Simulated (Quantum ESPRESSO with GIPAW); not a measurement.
# Mg3H2O4: NMR parameters from first principles

Aim: the magnetic shielding of every site in Mg3H2O4.

Calculated with Quantum ESPRESSO with GIPAW 8.0dev (patched build); DFT, PBEsol, plane-wave PAW (pslibrary 1.0.0 recipes), scalar-relativistic, GIPAW; a patched development version of the program.

**1. The structure**

The structure is trigonal, space group P-3m1 (No. 164). The conventional cell has a = 3.053 Å, b = 3.053 Å, c = 20.125 Å, α = 90.00°, β = 90.00°, γ = 120.00°. Nearest to Mg lie 6 O at 2.14 Å. Nearest to Mg lie 6 O at 2.06 to 2.15 Å. O has 6 Mg at 2.14 to 2.15 Å nearest. O has 1 H at 0.97 Å and 3 Mg at 2.06 Å nearest. Nearest to O lie 1 H at 0.97 Å and 3 Mg at 2.06 Å. Farther neighbours and most contacts between anions are not listed.

The cell is an entry of the Crystallography Open Database; it need not be the form that is stable at ambient conditions.

This structure had its atoms relaxed beforehand (DFT, PBEsol, plane-wave PAW (pslibrary 1.0.0 recipes), Quantum ESPRESSO with GIPAW), starting from the database entry, since shieldings follow bond lengths closely.

**2. The SCF step**

GIPAW is a response on top of the ground state, so the wavefunctions come first. Their errors pass straight into the induced current, hence the tight threshold. No empty states are asked for: the response is solved without them. The mesh has a spacing of 0.34 Å⁻¹ at most. The PAW files were made with ld1.x from the pslibrary 1.0.0 recipes, with GIPAW reconstruction switched on.

The input, run_scf.py:

```python
from ase import Atoms
from ase.calculators.espresso import Espresso, EspressoProfile

atoms = Atoms(
    ['Mg', 'Mg', 'Mg', 'Mg', 'Mg', 'Mg', 'O', 'O', 'O', 'O', 'O', 'O', 'O', 'O', 'H', 'H', 'H', 'H'],
    cell=[
        [3.05300000, 0.00000000, 0.00000000],
        [-1.52650000, 2.64397556, 0.00000000],
        [0.00000000, 0.00000000, 20.12500000],
    ],
    scaled_positions=[
        [0.33333333, 0.66666667, 0.75030080],
        [0.66666667, 0.33333333, 0.24969920],
        [-0.00000000, 0.00000000, 0.87177631],
        [0.00000000, -0.00000000, 0.12822369],
        [0.66666667, 0.33333333, 0.62893995],
        [0.33333333, 0.66666667, 0.37106005],
        [0.66666667, 0.33333333, 0.81086750],
        [0.33333333, 0.66666667, 0.18913250],
        [0.33333333, 0.66666667, 0.92436578],
        [0.66666667, 0.33333333, 0.07563422],
        [0.33333333, 0.66666667, 0.57639463],
        [0.66666667, 0.33333333, 0.42360537],
        [-0.00000000, -0.00000000, 0.68974978],
        [-0.00000000, 0.00000000, 0.31025022],
        [0.33333333, 0.66666667, 0.97261672],
        [0.66666667, 0.33333333, 0.02738328],
        [0.33333333, 0.66666667, 0.52816758],
        [0.66666667, 0.33333333, 0.47183242],
    ],
    pbc=True,
)
atoms.calc = Espresso(
    profile=EspressoProfile(command='mpirun -np 4 pw.x -nk 4', pseudo_dir='./'),
    pseudopotentials={
        'Mg': 'Mg.pbesol-spnl-kjpaw_psl.1.0.0-gipaw.UPF',
        'O': 'O.pbesol-n-kjpaw_psl.1.0.0-gipaw.UPF',
        'H': 'H.pbesol-kjpaw_psl.1.0.0-gipaw.UPF',
    },
    input_data={
        'control': {'calculation': 'scf', 'prefix': 'x', 'outdir': './tmp/'},
        'system': {'ecutwfc': 65, 'ecutrho': 390, 'nbnd': 56},
        'electrons': {'conv_thr': 1.0e-10, 'mixing_beta': 0.7, 'electron_maxstep': 100},
    },
    kpts=(7, 7, 1),
    koffset=(0, 0, 0),
)
print('energy', atoms.get_potential_energy(), 'eV')
```

ASE writes espresso.pwi from it and starts pw.x, whose log goes to espresso.pwo.

Launch:

```console
> python run_scf.py
```

The program printed:

```text
Warning: card &CELL ignored
Warning: card &FCP ignored
Warning: card &RISM ignored

     using ibrav=0 with symmetry is DISCOURAGED, use correct ibrav instead

     bravais-lattice index     =            0
     lattice parameter (alat)  =       5.7693  a.u.
     unit-cell volume          =    1096.2680 (a.u.)^3
     number of atoms/cell      =           18
     number of atomic types    =            3
     number of electrons       =       112.00
     number of Kohn-Sham states=           56
     kinetic-energy cutoff     =      65.0000  Ry
     charge density cutoff     =     390.0000  Ry
     scf convergence threshold =      1.0E-10
     mixing beta               =       0.7000
     number of iterations used =            8  plain     mixing
     Exchange-correlation= SLA-PW-PSX-PSC
                           (   1   4  10   8   0   0   0)
[...]
Mg               10.00    24.30500     Mg( 1.00)
     O                 6.00    15.99900     O ( 1.00)
     H                 1.00     1.00800     H ( 1.00)

     12 Sym. Ops., with inversion, found
[...]
number of k points=     8
[...]
Dense  grid:   142415 G-vectors     FFT dimensions: (  40,  40, 240)

     Smooth grid:    77613 G-vectors     FFT dimensions: (  30,  30, 200)

     Check: negative core charge=   -0.000020

     Initial potential from superposition of free atoms

     starting charge     111.9945, renormalised to     112.0000
     Starting wfcs are   66 randomized atomic wfcs

     Self-consistent Calculation

     iteration #  1     ecut=    65.00 Ry     beta= 0.70
     Davidson diagonalization with overlap
     ethr =  1.00E-02,  avg # of iterations =  2.0

     total energy              =   -1175.71122236 Ry
     estimated scf accuracy    <       4.77480873 Ry

     iteration #  2     ecut=    65.00 Ry     beta= 0.70
     Davidson diagonalization with overlap
     ethr =  4.26E-03,  avg # of iterations =  5.9

     total energy              =   -1177.70444027 Ry
     estimated scf accuracy    <       6.68136994 Ry

     iteration #  3     ecut=    65.00 Ry     beta= 0.70
     Davidson diagonalization with overlap
     ethr =  4.26E-03,  avg # of iterations =  3.2

     total energy              =   -1177.41785555 Ry
     estimated scf accuracy    <       1.38363481 Ry

[...]
total energy              =   -1178.75615710 Ry
[...]
iteration # 25     ecut=    65.00 Ry     beta= 0.70
     Davidson diagonalization with overlap
     ethr =  1.19E-12,  avg # of iterations =  5.6

     total energy              =   -1178.75615710 Ry
     estimated scf accuracy    <          1.1E-10 Ry

     iteration # 26     ecut=    65.00 Ry     beta= 0.70
     Davidson diagonalization with overlap
     ethr =  1.01E-13,  avg # of iterations =  9.2

     End of self-consistent calculation
     [one-electron energies left out]

!    total energy              =   -1178.75615710 Ry
     total all-electron energy =     -3605.361183 Ry
     estimated scf accuracy    <          4.4E-11 Ry

     The total energy is the sum of the following terms:
     one-electron contribution =    -811.00894894 Ry
     hartree contribution      =     437.38358047 Ry
     xc contribution           =    -166.77061523 Ry
     ewald contribution        =    -478.85773363 Ry
     one-center paw contrib.   =    -159.50243976 Ry

     convergence has been achieved in  26 iterations
[...]
JOB DONE.
```

Run time: 72 s. Hardware: 4 MPI ranks of Arm Neoverse V2, shared host; peak memory 0.82 GiB.

It converged in 26 cycles to an estimated accuracy of 4e-11 Ry, on 8 irreducible k-points.

(Part 1 of 2 ends here.)

[Banner, clock, file and message-heading lines were taken out of the pw.x and gipaw.x logs.]

[Logs are printed without paths, hosts, clocks, repeated set-up lines and the standing remarks that a program may print on its own settings, such as how far it seeks lower states.]

[Hosts, paths, dates, database ids (printed as entryN), source tags and the programs' standing remarks are cut or masked in the printed files.]

[Where no reference line passes its bar on scatter, no shift is given, so a measured shift of this compound may stand uncompared.]
